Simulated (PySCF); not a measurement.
SiH₂I₂, SMILES I[SiH2]I.

Coordinates come from a B3LYP-D3(BJ)/def2-SVP optimisation. The isomer is the one that the SMILES or the coordinates give; other isomers of the formula were not compared. The def2 effective core potentials stand for the cores of I; spin–orbit coupling is left out.

Two levels are set side by side: TDDFT-PBE/def2-SVPD (PySCF) and TDDFT-B3LYP/def2-SVPD (PySCF). Vertical, same geometry. The lowest singlet is HOMO−1→LUMO 99 % with PBE and HOMO→LUMO 96 % with the other functional; states are paired by order. Differences are taken from unrounded values.

```csv
quantity,TDDFT-PBE
lowest singlet excitation (eV),4.39
lowest triplet excitation (TDA) (eV),3.95
first bright state (f over 0.05) (eV),4.46
its oscillator strength,0.06
```

Task: These are the TDDFT-PBE values. What does TDDFT-B3LYP give? (An estimate is asked for; the answer gives what the named calculation found.)

Result: 
```
quantity                               TDDFT-B3LYP  TDDFT-PBE minus TDDFT-B3LYP
-------------------------------------  -----------  ---------------------------
lowest singlet excitation (eV)                4.72                        -0.33
lowest triplet excitation (TDA) (eV)          4.21                        -0.26
first bright state (f over 0.05) (eV)         4.72                        -0.26
its oscillator strength                       0.05                         0.01
```

Functionals without exact exchange tend to place singlet excitations lower, as here. Differences between two approximate levels are no errors against the true value.

Rough cost on one machine, each run with all the roots and properties that it gave: TDDFT-B3LYP against TDDFT-PBE about 3 times.
